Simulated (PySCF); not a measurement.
Gas-phase reaction: 2 SiCl2 + CH2Cl = 2 SiHCl + CCl3

Energies from PySCF, thermal terms from the rigid-rotor harmonic-oscillator model, ideal gas at 1 bar. † marks an energy on the PBE0/def2-TZVP geometry and frequencies. CCSD(T) freezes the core. Open shells (unrestricted): CH2Cl (multiplicity 2), CCl3 (multiplicity 2); the rest are closed-shell singlets. CH2Cl, SiHCl: computed as isolated molecules; such fragments, hydroxides, amides, oligomers or adducts are transient or little studied in the gas. CCSD(T) isn't extrapolated to the basis-set limit; its ΔH°(298 K) is 382.8 kJ in def2-SVP and 399.5 kJ in def2-TZVPP. The harmonic model lacks anharmonicity and excited electronic states, which grow with temperature; levels with a mode under 35 cm⁻¹ are left out.

ΔH° and ΔS° at 298 K: BLYP/def2-TZVP† 398 kJ, -6 J/K; CCSD(T)/def2-SVP† 383 kJ, -6 J/K; HF/def2-TZVP† 414 kJ, -6 J/K.

Question: With the heat capacities included, give log10 K (1 bar) at 500, 600, 1600, 1800, 2500 K from BLYP/def2-TZVP†, CCSD(T)/def2-SVP†, HF/def2-TZVP†.

Answer: 
```
T (K)  BLYP/def2-TZVP†  CCSD(T)/def2-SVP†  HF/def2-TZVP†
-----  ---------------  -----------------  -------------
500              -41.9              -40.3          -43.6
600              -34.9              -33.6          -36.4
1600             -13.2              -12.7          -13.7
1800             -11.7              -11.3          -12.2
2500              -8.4               -8.1           -8.7
```
